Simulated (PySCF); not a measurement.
Gas-phase reaction: InHCl₂ + HBr ⇌ InBr + 2 Cl + H₂

Computed with PySCF and rigid-rotor harmonic-oscillator thermochemistry at 1 bar. † marks an energy on the PBE0/def2-TZVP geometry and frequencies; other levels use their own. CCSD(T) freezes the core. Open shells (unrestricted): Cl (multiplicity 2); the rest are closed-shell singlets. Spin-orbit splitting is ignored; it lowers the true energy and changes the entropy of Cl. In: scalar-relativistic def2 core potential, no spin-orbit coupling. Br: all electrons, no relativistic terms. InHCl₂: computed as isolated molecules; such fragments, hydroxides, amides, oligomers or adducts are transient or little studied in the gas. CCSD(T) isn't extrapolated to the basis-set limit.

LDA/def2-TZVP† gives ΔH°(298 K) = 556 kJ.

Problem. What do PBE0/def2-QZVP†, CCSD(T)/def2-SVP†, PBE0/def2-TZVP give?

Solution. PBE0/def2-QZVP†: 450 kJ; CCSD(T)/def2-SVP†: 405 kJ; PBE0/def2-TZVP: 447 kJ. For scale, ΔH°(298 K) is 556 kJ at this level, 461 kJ at ωB97M-V/def2-TZVP†, and runs from 305 to 556 kJ over the 18 levels computed.
